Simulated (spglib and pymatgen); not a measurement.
```cif
data_Ga8Lu4Pd4
_chemical_formula_sum 'Lu4 Ga8 Pd4'
_space_group_name_H-M_alt 'Cmcm'
_space_group_IT_number 63
_space_group_name_Hall '-C 2c 2'
_cell_length_a 4.34539
_cell_length_b 9.94253
_cell_length_c 6.50959
_cell_angle_alpha 90.000
_cell_angle_beta 90.000
_cell_angle_gamma 90.000
loop_
_atom_site_label
_atom_site_type_symbol
_atom_site_symmetry_multiplicity
_atom_site_Wyckoff_symbol
_atom_site_fract_x
_atom_site_fract_y
_atom_site_fract_z
_atom_site_occupancy
Lu1 Lu 4 c 0.00000 0.08677 0.25000 1
Ga1 Ga 8 f 0.00000 0.37293 0.05291 1
Pd1 Pd 4 c 0.00000 0.20154 0.75000 1
```

Task: How many optical modes are there at Γ, of which symmetry, and which show in IR and Raman spectra?

Result: Point group mmm, 8 atoms in the primitive cell, 24 modes. Γ = 4Ag + 3B1g + B2g + 4B3g + Au + 4B1u + 4B2u + 3B3u. Acoustic: B1u + B2u + B3u. IR active: 3B1u + 3B2u + 2B3u. Raman active: 4Ag + 3B1g + B2g + 4B3g. Silent: Au. (Labels as in phonopy's character tables, standard setting.)

Task: State what symmetry allows for the dielectric, piezoelectric and elastic tensors.

Result: 
| Item | Result |
|---|---|
| Point group | mmm |
| Centre of inversion | yes |
| Chiral (Sohncke) group | no |
| Spontaneous polarisation | forbidden |
| Dielectric tensor | 3 independent; non-zero ε11, ε22, ε33 |
| Piezoelectric tensor | all zero |
| Elastic tensor | 9 independent; non-zero C11, C12, C13, C22, C23, C33, C44, C55, C66 |

(Cartesian frame: a along x, b in the xy plane; Voigt indices.)

Structure: Materials Project mp-1079942, relaxed with DFT. By spglib and pymatgen, symprec 0.01 Å.
